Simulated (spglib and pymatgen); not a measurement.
# Yb₄(FeB₂)₃: a form to analyse

A powder of Yb$_{4}$(FeB$_{2}$)$_{3}$ is trigonal.

Simulated powder pattern, Cu Kα, λ = 1.54184 Å (kinematic, ideal powder, no thermal factors, no anomalous dispersion; the 18 strongest lines at most, above 1 %, up to 2θ = 90°):

| 2θ (°) | I/Imax (%) |
|---|---|
| 18.95 | 8.0 |
| 24.17 | 34 |
| 24.60 | 8.4 |
| 27.46 | 21 |
| 32.37 | 100 |
| 36.61 | 13 |
| 40.81 | 69 |
| 42.95 | 7.1 |
| 49.66 | 25 |
| 54.79 | 6.8 |
| 57.73 | 22 |
| 60.41 | 12 |
| 63.50 | 16 |
| 67.76 | 12 |
| 70.33 | 11 |
| 72.75 | 11 |
| 73.09 | 12 |
| 79.45 | 6.5 |

Question: Assign Miller indices and find the cell.

Answer: Centring R, a = b = 5.5319 Å, c = 22.0891 Å, α = β = 90.00°, γ = 120.00°. Lines: 18.95° (1 0 -1 1), 24.17° (0006), 24.60° (1 0 -1 4), 27.46° (0 1 -1 5), 32.37° (1 1 -2 0), 36.61° (0009), 40.81° (1 1 -2 6), 42.95° (2 0 -2 5), 49.66° (1 1 -2 9), 54.79° (1 2 -3 5), 57.73° (3 0 -3 0), 60.41° (1 1 -2 12), 63.50° (3 0 -3 6)+(0 3 -3 6), 67.76° (2 2 -4 0), 70.33° (3 0 -3 9)+(0 3 -3 9), 72.75° (1 1 -2 15), 73.09° (2 2 -4 6), 79.45° (3 0 -3 12)+(0 3 -3 12). The structure behind the pattern has space group R-3m, hexagonal axes (No. 166); the lines alone need not fix it.

The structure is the DFT-relaxed one (GGA, GGA+U or r2SCAN) of Materials Project entry mp-1104794. Worked out with spglib and pymatgen to 0.01 Å.
